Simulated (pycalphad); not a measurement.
CALPHAD calculation (pycalphad, COST 507 light-alloy database (1999)), 1 atm. The database dates from 1999; later assessments differ in places, in temperatures and in the compounds included. Phase fractions are per mole of atoms.

Task: Give the equilibrium state of Sn-10.8Zn-55.35Al (wt.%) at 297 °C.

Result: FCC_A1, fraction 0.858, with 11.5 Zn, 88.4 Al wt.%; LIQUID, fraction 0.142, with 9.6 Zn, 1.1 Al wt.%.

Task: Give the equilibrium state of Sn-10.8Zn-55.35Al (wt.%) at 97 °C.

Result: FCC_A1, fraction 0.834, with 4.1 Zn, 95.9 Al wt.%; BCT_A5, fraction 0.114, with 0.17 Zn, 0.03 Al wt.%; HCP_ZN, fraction 0.051, with 99.95 Zn, 0.04 Al wt.%.

FCC_A1 is fcc; HCP_ZN is hcp (Zn); BCT_A5 is bct (Sn).
